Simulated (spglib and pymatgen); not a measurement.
# CeSnIr: a form to analyse

An unreduced description of a crystal follows.

```xyz
9
Lattice="4.4746 -3.7884 -4.6248 -5.4231 11.1392 3.7144 8.5831 -10.4252 -1.2418" Properties=species:S:1:pos:R:3 pbc="T T T"
Ce     5.9295    -6.0379    -1.6590
Ce     1.6806     1.4061     1.6218
Ce     3.6924    -1.4427    -0.1267
Ir     8.5582    -8.2635    -4.3759
Ir     3.3629    -1.1944    -3.1360
Ir    -0.2526     6.2317    -0.6597
Sn     0.4251     3.4754    -0.7299
Sn    -2.0290     7.2067     1.3291
Sn     1.7947     0.6623    -1.6679
```

Question: Determine the space group and list the independent atoms.

Answer: Hexagonal, point group -6m2, Pearson symbol hP9; the primitive cell holds 9 atoms. Sites, in one of the equivalent choices of origin:

Space group P-62m (No. 189); a = b = 7.4674 Å, c = 4.0754 Å, α = β = 90.00°, γ = 120.00°

| atom | site | symmetry | x | y | z |
|---|---|---|---|---|---|
| Ce | 3f | m2m | 0.0000 | 0.5875 | 0.0000 |
| Sn | 3g | m2m | 0.7475 | 0.7475 | 0.5000 |
| Ir | 1a | -62m | 0.0000 | 0.0000 | 0.0000 |
| Ir | 2d | -6.. | 0.3333 | 0.6667 | 0.5000 |

The structure is the DFT-relaxed one (GGA, GGA+U or r2SCAN) of Materials Project entry mp-20835. Analysis: spglib and pymatgen, 0.01 Å.
